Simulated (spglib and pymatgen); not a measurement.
**FeH₄Br₃N: a form to analyse**

FeH$_{4}$Br$_{3}$N: hexagonal, a = 7.4933 Å, b = 7.4933 Å, c = 6.1419 Å, α = 90.00°, β = 90.00°, γ = 120.00°.

Task: Compute d for (1 1 -1) and (2 1 -2) and their interplanar angle.

Result: d(1 1 -1) = 3.199 Å, d(2 1 -2) = 1.917 Å, angle between normals 11.5°; both lie in the zone [-1 0 -1].

Task: Compute d for (132) and (311) and their interplanar angle.

Result: d(132) = 1.553 Å, d(311) = 1.727 Å, angle between normals 32.6°; both lie in the zone [1 5 -8].

Task: Compute d for (233) and (132) and their interplanar angle.

Result: d(233) = 1.204 Å, d(132) = 1.553 Å, angle between normals 9.8°; both lie in the zone [-3 -1 3].

Coordinates from mp-865922 of the Materials Project (computed, not measured). Worked out with spglib and pymatgen to 0.01 Å.
